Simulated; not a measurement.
Input file for the program: R-B3LYP-D3(BJ)/def2-TZVP on C3H6O2 (SMILES C1COCO1).

Input for the program:
```yaml
crystal:
  periodic: [false, false, false]
  atoms:
    - {symbol: C, position_ang: [-0.80359161, -0.70736516, -0.14541920]}
    - {symbol: C, position_ang: [-0.69899795, 0.81594453, 0.10478138]}
    - {symbol: O, position_ang: [0.62490959, 1.00139113, 0.56526133]}
    - {symbol: C, position_ang: [1.33993979, -0.10881950, 0.10991484]}
    - {symbol: O, position_ang: [0.47584088, -1.20379387, 0.19565263]}
    - {symbol: H, position_ang: [-1.03070129, -0.92082424, -1.19752513]}
    - {symbol: H, position_ang: [-1.53718068, -1.20009418, 0.49395551]}
    - {symbol: H, position_ang: [-1.37805362, 1.17378392, 0.87958542]}
    - {symbol: H, position_ang: [-0.86669774, 1.38108146, -0.82069555]}
    - {symbol: H, position_ang: [2.20579826, -0.27554614, 0.75338622]}
    - {symbol: H, position_ang: [1.66873437, 0.04424205, -0.93889746]}
basis:
  gaussian:
    orbitals: def2-TZVP
hamiltonian:
  xc: b3lyp
  dispersion: d3bj
relax: {f_tol: 0.003, max_steps: 120}
scf: {lower_state_search: off}
```

### Question
Predict the final total energy.

### Answer
-268.4699 hartree.

### Question
How many basis functions does it have, and what does it roughly cost on one machine?

### Answer
191 functions; very roughly 2.7 core-minutes.
